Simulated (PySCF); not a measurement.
Gas-phase reaction: 2 ZnCH3 + C2H4 = 2 ZnH2 + 2 C2H3 (vinyl)

Method: PySCF energies plus ideal-gas RRHO corrections (1 bar). † marks an energy on the PBE0/def2-TZVP geometry and frequencies; other levels use their own. 6-31G* has spherical d functions here. Open shells (unrestricted): ZnCH3 (multiplicity 2), C2H3 (vinyl) (multiplicity 2); the rest are closed-shell singlets. B3LYP is the form with VWN-RPA correlation. Zn: all electrons, no relativistic terms. ZnCH3, ZnH2: computed as isolated molecules; such fragments, hydroxides, amides, oligomers or adducts are transient or little studied in the gas.

```
level               ΔH°(298 K), kJ
------------------  --------------
B3LYP/6-31G*                   [?]
PBE/def2-SVP                   427
PBE/def2-TZVP†                 [?]
PBE0/def2-QZVP†                426
PBE0/def2-TZVP                 428
r2SCAN/def2-TZVP†              396
ωB97M-V/def2-TZVP†             [?]
```

Task: Fill in the missing entries.

Result: 
- B3LYP/6-31G*, ΔH°(298 K), kJ: 460
- PBE/def2-TZVP†, ΔH°(298 K), kJ: 420
- ωB97M-V/def2-TZVP†, ΔH°(298 K), kJ: 411
